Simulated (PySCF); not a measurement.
Zn(Br)(GeH3) (BrGeH3Zn), SMILES [GeH3][Zn][Br].

Geometry: ωB97X-D3(BJ)/def2-SVP. The structure was generated by enumeration; whether it is a known compound was not checked.

Calculation: ωB97X/def2-TZVPD run with PySCF.

Isolated molecule, no solvent.

Computed frontier levels, gap, dipole moment and polarisability:
| Item | Value |
|---|---|
| highest occupied level | -10.31 eV |
| lowest empty level | 0.59 eV |
| orbital gap | 10.90 eV |
| dipole moment | 1.84 D |
| quadrupole, principal values (traceless, Buckingham form, about the centre of nuclear charge) | -8.52, 4.26, 4.26 D·Å |
| mean static polarisability | 84.3 bohr³ (12.48 Å³) |
| polarisability, principal values | 67.9, 67.9, 117.0 bohr³ |
